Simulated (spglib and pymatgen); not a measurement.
RbCeTe2: one structure

Space group R-3m, hexagonal axes (No. 166); a = 4.7093 Å, b = 4.7093 Å, c = 25.4590 Å, α = 90.00°, β = 90.00°, γ = 120.00°

| atom | site | symmetry | x | y | z |
|---|---|---|---|---|---|
| Rb | 3b | -3m | 0.0000 | 0.0000 | 0.5000 |
| Ce | 3a | -3m | 0.0000 | 0.0000 | 0.0000 |
| Te | 6c | 3m | 0.0000 | 0.0000 | 0.2648 |

### Question
Which lines does a powder of this crystal give with Ag Kα radiation (λ = 0.560885 Å)?

### Answer
Simulated powder pattern, Ag Kα, λ = 0.560885 Å (kinematic, ideal powder, no thermal factors, no anomalous dispersion; the 30 strongest lines at most, above 1 %, up to 2θ = 30°):

```
2θ (°)  d (Å)  I/Imax (%)                      hkl
------  -----  ----------  -----------------------
3.79    8.486          17                   (0003)
9.37    3.434         100               (1 0 -1 4)
11.86   2.714          11               (1 0 -1 7)
12.84   2.509          36               (0 1 -1 8)
13.68   2.355          41               (1 1 -2 0)
14.20   2.269         4.7               (1 1 -2 3)
15.19   2.122         5.2               (0 0 0 12)
16.02   2.013         8.3   (0 1 -1 11)+(2 0 -2 2)
16.61   1.942          23               (0 2 -2 4)
17.83   1.810         3.1               (1 1 -2 9)
18.14   1.779         3.4               (0 2 -2 7)
18.28   1.765         2.7              (1 0 -1 13)
18.80   1.717          13               (2 0 -2 8)
19.02   1.697         2.2               (0 0 0 15)
20.50   1.576          13              (1 1 -2 12)
21.12   1.530         3.8   (2 0 -2 11)+(1 2 -3 2)
21.58   1.498          21               (2 1 -3 4)
21.81   1.482         3.0              (1 0 -1 16)
22.79   1.419         3.5               (2 1 -3 7)
23.33   1.387          13               (1 2 -3 8)
23.50   1.377         6.9              (1 1 -2 15)
23.81   1.359         8.5               (3 0 -3 0)
25.25   1.283         4.4              (1 2 -3 11)
25.45   1.273         2.7              (1 0 -1 19)
26.75   1.212         3.6   (1 1 -2 18)+(0 0 0 21)
27.56   1.177         5.3               (2 2 -4 0)
28.36   1.145         4.9  (3 0 -3 12)+(0 3 -3 12)
29.17   1.114         8.3               (1 3 -4 4)
29.18   1.113         2.3              (1 0 -1 22)
29.35   1.107         2.4              (2 1 -3 16)
```

Coordinates from mp-4240 of the Materials Project (computed, not measured). Worked out with spglib and pymatgen to 0.01 Å.
